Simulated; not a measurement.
# A series of runs on Sb (Fm-3m, 1 atom in the cell)

```cif
data_Sb
_chemical_formula_sum 'Sb1'
_space_group_name_H-M_alt 'P 1'
_space_group_IT_number 1
_cell_length_a 3.38805
_cell_length_b 3.38805
_cell_length_c 3.38805
_cell_angle_alpha 60.000
_cell_angle_beta 60.000
_cell_angle_gamma 60.000
loop_
_space_group_symop_operation_xyz
  'x, y, z'
loop_
_atom_site_label
_atom_site_type_symbol
_atom_site_fract_x
_atom_site_fract_y
_atom_site_fract_z
_atom_site_occupancy
Sb1 Sb 0.00000 0.00000 0.00000 1
```

Base run A: PBE, self-consistent single point.

Its settings: basis.ecutwfc = 30.9 Ry; kpoints.mp_grid.grid = 10 10 10; hamiltonian.xc = pbe; hamiltonian.pseudopotentials = {kind: paw} (the program's default PAW files); scf.occupations.method = cold; scf.occupations.width = 0.0037 Ry.

The starting cell was generated: these elements placed on a structure prototype, without a prior relaxation; it need not be a known phase or ordering of this composition. The program's pressure includes its estimate of the finite-basis (Pulay) stress.

ΔF is the free energy per atom less that of run A. 

Run A gave: pressure (GPa) 0.05; iterations 6.

Runs:
- B: scf.algorithm: default → direct_min
- C: scf.eigensolver.kind: default (the program chose band_cg) → davidson
- D: basis.precision: default → f64
- E: scf.self_checks: default → high

Problem. Which runs reach the base run's state, and which is quickest in iterations?

Solution. Runs B, C, D, E gave the same state as A (within 1 meV/atom). The fewest iterations to that state were 3 (C); the most were 6.

```csv
run,ΔF (meV/atom),pressure (GPa),iterations
A,0.00,0.05,6
B,0.00,0.05,5
C,0.00,0.05,3
D,0.00,0.05,6
E,0.00,0.05,6
```

Keys are those of the program.
